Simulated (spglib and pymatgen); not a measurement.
Film: Sr4FeRuO8, Cmmm (No. 65), a = 5.5980 Å, b = 12.6791 Å, c = 5.5975 Å, α = β = γ = 90.00°.

Substrate: AlN, P6₃mc (No. 186), a = b = 3.1286 Å, c = 5.0170 Å, α = β = 90.00°, γ = 120.00°; face (110).

Problem. Find a small coincidence cell for low-index faces of Sr4FeRuO8 on AlN (110), and its misfit.

Solution. One answer among several that fit: lattice matching after Zur and McGill, cells up to 250 Å², about 3 % in length and 1 % in angle, strain as put on the film; geometry alone, chemistry at the interface ignored.

```json
[
 {"film face": "(100)", "film meshes": "none", "substrate meshes": "–", "area (Å²)": "–", "side 1 (Å)": "–", "side 2 (Å)": "–", "angle (°)": "–", "strain 1 (%)": "–", "strain 2 (%)": "–"},
 {"film face": "(010)", "film meshes": "none", "substrate meshes": "–", "area (Å²)": "–", "side 1 (Å)": "–", "side 2 (Å)": "–", "angle (°)": "–", "strain 1 (%)": "–", "strain 2 (%)": "–"},
 {"film face": "(001)", "film meshes": "7", "substrate meshes": "9", "area (Å²)": "244.7", "side 1 (Å)": "15.05", "side 2 (Å)": "17.01", "angle (°)": "72.8", "strain 1 (%)": "-2.0", "strain 2 (%)": "+0.6"},
 {"film face": "(110)", "film meshes": "6", "substrate meshes": "9", "area (Å²)": "244.7", "side 1 (Å)": "11.40", "side 2 (Å)": "22.15", "angle (°)": "75.6", "strain 1 (%)": "+1.9", "strain 2 (%)": "+2.9"}
]
```

AlN: The structure is the DFT-relaxed one (GGA, GGA+U or r2SCAN) of Materials Project entry mp-661.

The structure is the DFT-relaxed one (GGA, GGA+U or r2SCAN) of Materials Project entry mp-1218399. Worked out with spglib and pymatgen to 0.01 Å.
